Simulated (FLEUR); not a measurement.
# Co2Pd: parallel and opposed starts

Aim: find out whether Co2Pd carries moments, and which collinear order costs least.

Main program and level: FLEUR MaX-R8.1; Wu-Cohen GGA; all-electron FLAPW, Dirac cores, scalar-relativistic bands.

This is a report of a sequence of runs, with most program output left out.

## Step 1: The starting structure

Symmetry: P-3m1, No. 164, trigonal system. The conventional cell has a = 2.638 Å, b = 2.638 Å, c = 6.319 Å, α = 90.00°, β = 90.00°, γ = 120.00°. Co has 9 Co at 2.43 to 2.64 Å and 3 Pd at 2.68 Å nearest. Nearest to Pd lie 6 Pd at 2.64 Å and 6 Co at 2.68 Å. Farther neighbours are not listed.

The cell comes from a database of computed structures and need not be the stable phase.

## Step 2: Run 1 (ferro ++)

The parallel start comes first: it shows whether parallel moments hold.

inpgen writes inp.xml from crystal.txt; cutoffs, mixing, functional, smearing and local orbitals are then set in the file. The k list default-1 (kpts.xml, not shown) is a Γ-centred 12×12×4 mesh; where the ranks do not divide the number of points, some are split in two of half the weight.

The input, inp.xml:

```
<?xml version="1.0" encoding="UTF-8" standalone="no"?>
<fleurInput fleurInputVersion="0.39">
   <comment>
      Co2Pd
   </comment>
   <calculationSetup>
      <cutoffs Kmax="3.66" Gmax="11.0" GmaxXC="11.0" numbands="0"/>
      <scfLoop itmax="90" minDistance="0.00002" maxIterBroyd="15" imix="Anderson" alpha="0.05" precondParam="0.0" spinf="2.0" sdNocoIR="T"/>
      <coreElectrons ctail="T" frcor="F" kcrel="0" coretail_lmax="0"/>
      <xcFunctional name="wc" relativisticCorrections="F"/>
      <magnetism jspins="2"/>
      <soc l_soc="F" theta="0.0" phi="0.0" spav="F"/>
      <expertModes spex="0" secvar="F"/>
      <geometryOptimization l_f="F" forcealpha="1.0" forcemix="BFGS" epsdisp="0.00001" epsforce="0.00001"/>
      <ldaU l_linMix="F" mixParam="0.05" spinf="1.0"/>
   </calculationSetup>
   <cell>
      <bzIntegration valenceElectrons="50.0" mode="hist" fermiSmearingEnergy="0.00183747">
         <kPointListSelection listName="default-1"/>
         <xi:include xmlns:xi="http://www.w3.org/2001/XInclude" href="kpts.xml"> </xi:include>
      </bzIntegration>
      <xi:include xmlns:xi="http://www.w3.org/2001/XInclude" href="sym.xml"> </xi:include>
      <bulkLattice scale="1.0">
         <bravaisMatrix>
            <row-1>    4.9849662286148000     0.0000000000377945     0.0000000000000000</row-1>
            <row-2>   -2.4924831143262973     4.3171073909824997     0.0000000000000000</row-2>
            <row-3>    0.0000000000000000     0.0000000000000000    11.9418294471342623</row-3>
         </bravaisMatrix>
      </bulkLattice>
   </cell>
   <atomSpecies>
      <species name="Cobalt (Co2.000" element="Co" atomicNumber="27">
         <mtSphere radius="2.24" gridPoints="741" logIncrement="0.016"/>
         <atomicCutoffs lmax="8" lnonsphr="6"/>
         <electronConfig flipSpins="F">
            <coreConfig>(1s1/2) (2s1/2) (2p1/2) (2p3/2)</coreConfig>
            <valenceConfig>(3s1/2) (3p1/2) (3p3/2) (4s1/2) (3d3/2) (3d5/2)</valenceConfig>
            <stateOccupation state="(3d3/2)" spinUp="1.5" spinDown="1.3"/>
            <stateOccupation state="(3d5/2)" spinUp="3.0" spinDown="1.2"/>
         </electronConfig>
         <energyParameters s="4" p="4" d="3" f="4"/>
         <lo type="SCLO" l="0" n="3" eDeriv="0"/>
         <lo type="SCLO" l="1" n="3" eDeriv="0"/>
      </species>
      <species name="Palladium (Pd)" element="Pd" atomicNumber="46">
         <mtSphere radius="2.43" gridPoints="803" logIncrement="0.016"/>
         <atomicCutoffs lmax="10" lnonsphr="8"/>
         <electronConfig flipSpins="F">
            <coreConfig>(1s1/2) (2s1/2) (2p1/2) (2p3/2) (3s1/2) (3p1/2) (3p3/2) (4s1/2) (3d3/2) (3d5/2)</coreConfig>
            <valenceConfig>(4p1/2) (4p3/2) (5s1/2) (4d3/2) (4d5/2)</valenceConfig>
            <stateOccupation state="(5s1/2)" spinUp="0.500000" spinDown="0.500000"/>
            <stateOccupation state="(4d3/2)" spinUp="1.800000" spinDown="1.800000"/>
            <stateOccupation state="(4d5/2)" spinUp="2.700000" spinDown="2.700000"/>
         </electronConfig>
         <energyParameters s="5" p="5" d="4" f="4"/>
         <lo type="SCLO" l="1" n="4" eDeriv="0"/>
      </species>
   </atomSpecies>
   <atomGroups>
      <atomGroup species="Cobalt (Co2.000">
         <relPos label="                   1">1.000/3.000 -1.000/3.000 -.3497780000</relPos>
         <relPos label="                   2">-1.000/3.000 1.000/3.000 .3497780000</relPos>
         <force calculate="T" relaxXYZ="TTT"/>
      </atomGroup>
      <atomGroup species="Palladium (Pd)">
         <relPos label="                   3">.0000000000 .0000000000 .0000000000</relPos>
         <force calculate="T" relaxXYZ="TTT"/>
      </atomGroup>
   </atomGroups>
   <output dos="F" band="F" slice="F">
      <bandDOS minEnergy="-.5*Htr" maxEnergy="0.5*Htr" sigma="0.015" storeEVData="T"/>
      <plotting iplot="0" polar="F">
         <plot TwoD="T" vec1="  1.0  0.0  0.0" vec2="  0.0  1.0  0.0" vec3="  0.0  0.0  1.0" zero="  0.0  0.0  0.0" file="plot"/>
      </plotting>
      <moessbauerParams electricFieldGradient="F" isomerShift="F" coreHyperfine="F" valenceHyperfine="F"/>
   </output>
</fleurInput>
```

The input, crystal.txt:

```
Co2Pd
&input film=F cartesian=F /
2.63793052534  0.00000000002  0.00000000000
-1.31896526268  2.28451484836  0.00000000000
0.00000000000  0.00000000000  6.31934400000
1.8897261246
1.0 1.0 1.0

3
27 0.33333333333  0.66666666667  0.65022200000 : 2.000
27 0.66666666667  0.33333333333  0.34977800000 : 2.000
46 0.00000000000  0.00000000000  0.00000000000

&kpt div1=12 div2=12 div3=4 gamma=T /
```

Launch:

```console
$ OMP_NUM_THREADS=1 inpgen -f crystal.txt > inpgen.log  # inp.xml is then edited as shown
$ OMP_NUM_THREADS=1 mpirun -n 4 fleur_MPI > fleur.log
```

Wall time 33 s (4 MPI ranks of Arm Neoverse V2, shared host); peak memory 0.26 GiB; 2.2 min of CPU time.

Spin moment in the muffin-tin sphere by atom:

```tsv
atom	spin moment in the muffin-tin sphere (μB)
Co1	1.83
Co2	1.83
Pd3	0.23
```

Read from the output:

- free energy: -213133.9472 eV
- program's band gap on this mesh (in a metal only a level spacing): 0.007086 eV
- magnetization: 3.767 μB
- final state: ferromagnetic

After 28 cycles the largest moment stands at 1.83 μB.

## Step 3: Start 2: antiferro +-

Reversing part of the moments tests the sign of the couplings between them.

Changes to inp.xml since step 2:

```diff
@@ -44,2 +44,15 @@
       </species>
+      <species name="Cobalt (Co-2.000" element="Co" atomicNumber="27">
+         <mtSphere radius="2.24" gridPoints="741" logIncrement="0.016"/>
+         <atomicCutoffs lmax="8" lnonsphr="6"/>
+         <electronConfig flipSpins="F">
+            <coreConfig>(1s1/2) (2s1/2) (2p1/2) (2p3/2)</coreConfig>
+            <valenceConfig>(3s1/2) (3p1/2) (3p3/2) (4s1/2) (3d3/2) (3d5/2)</valenceConfig>
+            <stateOccupation state="(3d3/2)" spinUp="1.3" spinDown="1.5"/>
+            <stateOccupation state="(3d5/2)" spinUp="1.2" spinDown="3.0"/>
+         </electronConfig>
+         <energyParameters s="4" p="4" d="3" f="4"/>
+         <lo type="SCLO" l="0" n="3" eDeriv="0"/>
+         <lo type="SCLO" l="1" n="3" eDeriv="0"/>
+      </species>
       <species name="Palladium (Pd)" element="Pd" atomicNumber="46">
@@ -61,2 +74,5 @@
          <relPos label="                   1">1.000/3.000 -1.000/3.000 -.3497780000</relPos>
+         <force calculate="T" relaxXYZ="TTT"/>
+      </atomGroup>
+      <atomGroup species="Cobalt (Co-2.000">
          <relPos label="                   2">-1.000/3.000 1.000/3.000 .3497780000</relPos>
```

Changes to crystal.txt since step 2:

```diff
@@ -10,3 +10,3 @@
 27 0.33333333333  0.66666666667  0.65022200000 : 2.000
-27 0.66666666667  0.33333333333  0.34977800000 : 2.000
+27 0.66666666667  0.33333333333  0.34977800000 : -2.000
 46 0.00000000000  0.00000000000  0.00000000000
```

Run time: 60 s. Hardware: 4 MPI ranks; peak memory 0.35 GiB; 4 min of CPU time.

Spin moment in the muffin-tin sphere by atom:

```tsv
atom	spin moment in the muffin-tin sphere (μB)
Co1	1.48
Co2	-1.48
Pd3	0.00
```

This step gave:

```yaml
free_energy: -213133.4542 eV
program_s_band_gap_on_this_mesh_in_a_metal_only_a_level_spacing: 1.63e-4 eV
magnetization: 0 μB
final_state: antiferromagnetic
```

It lies 246 meV a seeded atom over the first start, and its largest moment is 1.48 μB against 1.83 μB.

## Step 4: Start 3: antiferro q=(0,1/2,1/2) +--+

The cell is doubled to 6 atoms to hold this order. Its mesh is not equivalent to the first one. The k list default-1 (kpts.xml, not shown) is a Γ-centred 12×6×4 mesh.

Changes to inp.xml since step 3:

```diff
@@ -17,3 +17,3 @@
    <cell>
-      <bzIntegration valenceElectrons="50.0" mode="hist" fermiSmearingEnergy="0.00183747">
+      <bzIntegration valenceElectrons="100.0" mode="hist" fermiSmearingEnergy="0.00183747">
          <kPointListSelection listName="default-1"/>
@@ -24,5 +24,5 @@
          <bravaisMatrix>
-            <row-1>    4.9849662286148000     0.0000000000377945     0.0000000000000000</row-1>
-            <row-2>   -2.4924831143262973     4.3171073909824997     0.0000000000000000</row-2>
-            <row-3>    0.0000000000000000     0.0000000000000000    11.9418294471342623</row-3>
+            <row-1>    4.9849662285392107     0.0000000000566918     0.0000000000000000</row-1>
+            <row-2>   -4.9849662286525946     8.6342147820594857    -0.0000000000188973</row-2>
+            <row-3>   -2.4924831143451942     4.3171073910391913    11.9418294471342623</row-3>
          </bravaisMatrix>
@@ -73,3 +73,4 @@
       <atomGroup species="Cobalt (Co2.000">
-         <relPos label="                   1">1.000/3.000 -1.000/3.000 -.3497780000</relPos>
+         <relPos label="                   1">1.000/3.000 -.2417776650 -.3497780000</relPos>
+         <relPos label="                   4">-1.000/3.000 .2417776650 .3497780000</relPos>
          <force calculate="T" relaxXYZ="TTT"/>
@@ -77,3 +78,4 @@
       <atomGroup species="Cobalt (Co-2.000">
-         <relPos label="                   2">-1.000/3.000 1.000/3.000 .3497780000</relPos>
+         <relPos label="                   2">1.000/3.000 .2582223350 -.3497780000</relPos>
+         <relPos label="                   3">-1.000/3.000 -.2582223350 .3497780000</relPos>
          <force calculate="T" relaxXYZ="TTT"/>
@@ -81,3 +83,4 @@
       <atomGroup species="Palladium (Pd)">
-         <relPos label="                   3">.0000000000 .0000000000 .0000000000</relPos>
+         <relPos label="                   5">.0000000000 -1.000/4.000 .0000000000</relPos>
+         <relPos label="                   6">.0000000000 1.000/4.000 .0000000000</relPos>
          <force calculate="T" relaxXYZ="TTT"/>
```

The input, crystal.txt:

```
Co2Pd
&input film=F cartesian=F /
2.63793052530  0.00000000003  0.00000000000
-2.63793052536  4.56902969677  -0.00000000001
-1.31896526269  2.28451484839  6.31934400000
1.8897261246
1.0 1.0 1.0

6
27 0.33333333500  0.00822233500  0.65022200000 : 2.000
27 0.33333333500  0.50822233500  0.65022200000 : -2.000
27 0.66666666500  0.99177766500  0.34977800000 : -2.000
27 0.66666666500  0.49177766500  0.34977800000 : 2.000
46 0.00000000000  0.00000000000  0.00000000000
46 0.00000000000  0.50000000000  0.00000000000

&kpt div1=12 div2=6 div3=4 gamma=T /
```

It took 7.1 min on 4 MPI ranks; peak memory 0.71 GiB.

The run was cut off at its time limit.

After 30 cycles the density distance stands at 0.0067 me/bohr³, above the threshold of 2e-05.

## Step 5: Run 4 (antiferro q=(0,1/2,0) +--+)

An opposed order shows whether neighbours prefer unlike signs.

The cell is doubled to 6 atoms to hold this order. The mesh is halved along the doubled vector, so that both cells sample the same points.

Changes to inp.xml since step 4:

```diff
@@ -25,4 +25,4 @@
             <row-1>    4.9849662285392107     0.0000000000566918     0.0000000000000000</row-1>
-            <row-2>   -4.9849662286525946     8.6342147820594857    -0.0000000000188973</row-2>
-            <row-3>   -2.4924831143451942     4.3171073910391913    11.9418294471342623</row-3>
+            <row-2>   -4.9849662286525946     8.6342147820594857     0.0000000000000000</row-2>
+            <row-3>    0.0000000000000000     0.0000000000000000    11.9418294471342623</row-3>
          </bravaisMatrix>
@@ -73,4 +73,4 @@
       <atomGroup species="Cobalt (Co2.000">
-         <relPos label="                   1">1.000/3.000 -.2417776650 -.3497780000</relPos>
-         <relPos label="                   4">-1.000/3.000 .2417776650 .3497780000</relPos>
+         <relPos label="                   1">1.000/3.000 1.000/3.000 -.3497780000</relPos>
+         <relPos label="                   4">-1.000/3.000 -1.000/3.000 .3497780000</relPos>
          <force calculate="T" relaxXYZ="TTT"/>
@@ -78,4 +78,4 @@
       <atomGroup species="Cobalt (Co-2.000">
-         <relPos label="                   2">1.000/3.000 .2582223350 -.3497780000</relPos>
-         <relPos label="                   3">-1.000/3.000 -.2582223350 .3497780000</relPos>
+         <relPos label="                   2">1.000/3.000 -1.000/6.000 -.3497780000</relPos>
+         <relPos label="                   3">-1.000/3.000 1.000/6.000 .3497780000</relPos>
          <force calculate="T" relaxXYZ="TTT"/>
@@ -83,4 +83,7 @@
       <atomGroup species="Palladium (Pd)">
-         <relPos label="                   5">.0000000000 -1.000/4.000 .0000000000</relPos>
-         <relPos label="                   6">.0000000000 1.000/4.000 .0000000000</relPos>
+         <relPos label="                   5">.0000000000 .0000000000 .0000000000</relPos>
+         <force calculate="T" relaxXYZ="TTT"/>
+      </atomGroup>
+      <atomGroup species="Palladium (Pd)">
+         <relPos label="                   6">.0000000000 1.000/2.000 .0000000000</relPos>
          <force calculate="T" relaxXYZ="TTT"/>
```

The input, crystal.txt:

```
Co2Pd
&input film=F cartesian=F /
2.63793052530  0.00000000003  0.00000000000
-2.63793052536  4.56902969677  0.00000000000
0.00000000000  0.00000000000  6.31934400000
1.8897261246
1.0 1.0 1.0

6
27 0.33333333500  0.33333333500  0.65022200000 : 2.000
27 0.33333333500  0.83333333500  0.65022200000 : -2.000
27 0.66666666500  0.16666666500  0.34977800000 : -2.000
27 0.66666666500  0.66666666500  0.34977800000 : 2.000
46 0.00000000000  0.00000000000  0.00000000000
46 0.00000000000  0.50000000000  0.00000000000

&kpt div1=12 div2=6 div3=4 gamma=T /
```

It took 8.1 min on 4 MPI ranks; peak memory 0.7 GiB.

The run was cut off at its time limit.

After 36 cycles the density distance stands at 7.3e-4 me/bohr³, still falling.

## Step 6: Run 5 (no spin polarisation)

A spinless run gives the zero against which the gain from the moments is read.

The k list default-1 (kpts.xml, not shown) is a Γ-centred 12×12×4 mesh.

The input, inp.xml:

```
<?xml version="1.0" encoding="UTF-8" standalone="no"?>
<fleurInput fleurInputVersion="0.39">
   <comment>
      Co2Pd
   </comment>
   <calculationSetup>
      <cutoffs Kmax="3.66" Gmax="11.0" GmaxXC="11.0" numbands="0"/>
      <scfLoop itmax="90" minDistance="0.00002" maxIterBroyd="15" imix="Anderson" alpha="0.05" precondParam="0.0" spinf="2.0" sdNocoIR="T"/>
      <coreElectrons ctail="T" frcor="F" kcrel="0" coretail_lmax="0"/>
      <xcFunctional name="wc" relativisticCorrections="F"/>
      <magnetism jspins="1"/>
      <soc l_soc="F" theta="0.0" phi="0.0" spav="F"/>
      <expertModes spex="0" secvar="F"/>
      <geometryOptimization l_f="F" forcealpha="1.0" forcemix="BFGS" epsdisp="0.00001" epsforce="0.00001"/>
      <ldaU l_linMix="F" mixParam="0.05" spinf="1.0"/>
   </calculationSetup>
   <cell>
      <bzIntegration valenceElectrons="50.0" mode="hist" fermiSmearingEnergy="0.00183747">
         <kPointListSelection listName="default-1"/>
         <xi:include xmlns:xi="http://www.w3.org/2001/XInclude" href="kpts.xml"> </xi:include>
      </bzIntegration>
      <xi:include xmlns:xi="http://www.w3.org/2001/XInclude" href="sym.xml"> </xi:include>
      <bulkLattice scale="1.0">
         <bravaisMatrix>
            <row-1>    4.9849662286148000     0.0000000000377945     0.0000000000000000</row-1>
            <row-2>   -2.4924831143262973     4.3171073909824997     0.0000000000000000</row-2>
            <row-3>    0.0000000000000000     0.0000000000000000    11.9418294471342623</row-3>
         </bravaisMatrix>
      </bulkLattice>
   </cell>
   <atomSpecies>
      <species name="Cobalt (Co)" element="Co" atomicNumber="27">
         <mtSphere radius="2.24" gridPoints="741" logIncrement="0.016"/>
         <atomicCutoffs lmax="8" lnonsphr="6"/>
         <electronConfig flipSpins="F">
            <coreConfig>(1s1/2) (2s1/2) (2p1/2) (2p3/2)</coreConfig>
            <valenceConfig>(3s1/2) (3p1/2) (3p3/2) (4s1/2) (3d3/2) (3d5/2)</valenceConfig>
            <stateOccupation state="(3d3/2)" spinUp="1.400000" spinDown="1.400000"/>
            <stateOccupation state="(3d5/2)" spinUp="2.100000" spinDown="2.100000"/>
         </electronConfig>
         <energyParameters s="4" p="4" d="3" f="4"/>
         <lo type="SCLO" l="0" n="3" eDeriv="0"/>
         <lo type="SCLO" l="1" n="3" eDeriv="0"/>
      </species>
      <species name="Palladium (Pd)" element="Pd" atomicNumber="46">
         <mtSphere radius="2.43" gridPoints="803" logIncrement="0.016"/>
         <atomicCutoffs lmax="10" lnonsphr="8"/>
         <electronConfig flipSpins="F">
            <coreConfig>(1s1/2) (2s1/2) (2p1/2) (2p3/2) (3s1/2) (3p1/2) (3p3/2) (4s1/2) (3d3/2) (3d5/2)</coreConfig>
            <valenceConfig>(4p1/2) (4p3/2) (5s1/2) (4d3/2) (4d5/2)</valenceConfig>
            <stateOccupation state="(5s1/2)" spinUp="0.500000" spinDown="0.500000"/>
            <stateOccupation state="(4d3/2)" spinUp="1.800000" spinDown="1.800000"/>
            <stateOccupation state="(4d5/2)" spinUp="2.700000" spinDown="2.700000"/>
         </electronConfig>
         <energyParameters s="5" p="5" d="4" f="4"/>
         <lo type="SCLO" l="1" n="4" eDeriv="0"/>
      </species>
   </atomSpecies>
   <atomGroups>
      <atomGroup species="Cobalt (Co)">
         <relPos label="                   1">1.000/3.000 -1.000/3.000 -.3497780000</relPos>
         <relPos label="                   2">-1.000/3.000 1.000/3.000 .3497780000</relPos>
         <force calculate="T" relaxXYZ="TTT"/>
      </atomGroup>
      <atomGroup species="Palladium (Pd)">
         <relPos label="                   3">.0000000000 .0000000000 .0000000000</relPos>
         <force calculate="T" relaxXYZ="TTT"/>
      </atomGroup>
   </atomGroups>
   <output dos="F" band="F" slice="F">
      <bandDOS minEnergy="-.5*Htr" maxEnergy="0.5*Htr" sigma="0.015" storeEVData="T"/>
      <plotting iplot="0" polar="F">
         <plot TwoD="T" vec1="  1.0  0.0  0.0" vec2="  0.0  1.0  0.0" vec3="  0.0  0.0  1.0" zero="  0.0  0.0  0.0" file="plot"/>
      </plotting>
      <moessbauerParams electricFieldGradient="F" isomerShift="F" coreHyperfine="F" valenceHyperfine="F"/>
   </output>
</fleurInput>
```

The input, crystal.txt:

```
Co2Pd
&input film=F cartesian=F /
2.63793052534  0.00000000002  0.00000000000
-1.31896526268  2.28451484836  0.00000000000
0.00000000000  0.00000000000  6.31934400000
1.8897261246
1.0 1.0 1.0

3
27 0.33333333333  0.66666666667  0.65022200000
27 0.66666666667  0.33333333333  0.34977800000
46 0.00000000000  0.00000000000  0.00000000000

&kpt div1=12 div2=12 div3=4 gamma=T /
```

Run time: 19 s. Hardware: 4 MPI ranks; peak memory 0.22 GiB.

Read from the output:

* free energy: -213133.2785 eV
* program's band gap on this mesh (in a metal only a level spacing): 0.008062 eV
* final state: non-magnetic (no spin polarisation)

It lies 334 meV a seeded atom over the first start.

## Step 7: Another try

An input with a fault is tried, to see how the program answers.

Changes to inp.xml since step 2:

```diff
@@ -7,3 +7,3 @@
       <cutoffs Kmax="3.66" Gmax="11.0" GmaxXC="11.0" numbands="0"/>
-      <scfLoop itmax="90" minDistance="0.00002" maxIterBroyd="15" imix="Anderson" alpha="0.05" precondParam="0.0" spinf="2.0" sdNocoIR="T"/>
+      <scfLoop itmax="2" minDistance="0.00002" maxIterBroyd="15" imix="Anderson" alpha="0.05" precondParam="0.0" spinf="2.0" sdNocoIR="T"/>
       <coreElectrons ctail="T" frcor="F" kcrel="0" coretail_lmax="0"/>
```

crystal.txt is that of step 2.

The job ended after 3.3 s (4 MPI ranks; peak memory 0.19 GiB).

The run stopped without converging, so none of its numbers is a property of the system.

The fault in the input: too few SCF iterations.

The limit on cycles came before convergence; raising itmax mends this.

## Step 8: The states side by side

Free energies are divided by the number of seeded atoms, so that cells of unlike size compare. Wavevectors q in the names are fractions of the primitive cell's reciprocal vectors.

(Part 1 of 2 ends here.)

[Logs and program files are shortened in this print: banners, set-up blocks, solver, clock and traceback lines can be left out without a mark of their own.]

[Logs are printed without paths, hosts, clocks, repeated set-up lines and the standing remarks that a program may print on its own settings, such as how far it seeks lower states.]

[Hosts, paths, dates, database ids (printed as entryN), source tags and the programs' standing remarks are cut or masked in the printed files.]

[Where a cell is said to come from a database of computed structures, the database is the Materials Project.]
